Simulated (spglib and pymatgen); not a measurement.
Cs3NiCl5 in I4/mcm

Space group I4/mcm (No. 140); a = b = 9.268 Å, c = 15.088 Å, α = β = γ = 90.00°

```json
[
 {"atom": "Cs", "site": "4a", "symmetry": "422", "x": "0.0000", "y": "0.0000", "z": "0.2500"},
 {"atom": "Cs", "site": "8h", "symmetry": "m.2m", "x": "0.1676", "y": "0.3324", "z": "0.0000"},
 {"atom": "Ni", "site": "4b", "symmetry": "-42m", "x": "0.0000", "y": "0.5000", "z": "0.2500"},
 {"atom": "Cl", "site": "4c", "symmetry": "4/m..", "x": "0.0000", "y": "0.0000", "z": "0.0000"},
 {"atom": "Cl", "site": "16l", "symmetry": "..m", "x": "0.3684", "y": "0.1316", "z": "0.1549"}
]
```

Task: How many optical modes are there at Γ, of which symmetry, and which show in IR and Raman spectra?

Result: Point group 4/mmm, 18 atoms in the primitive cell, 54 modes. Γ = 3A1g + 3A2g + 2B1g + 4B2g + 6Eg + 2A1u + 6A2u + 3B1u + B2u + 9Eu. Acoustic: A2u + Eu. IR active: 5A2u + 8Eu. Raman active: 3A1g + 2B1g + 4B2g + 6Eg. Silent: 3A2g + 2A1u + 3B1u + B2u. (Labels as in phonopy's character tables, standard setting.)

Coordinates from mp-1189297 of the Materials Project (computed, not measured). Analysis: spglib and pymatgen, 0.01 Å.
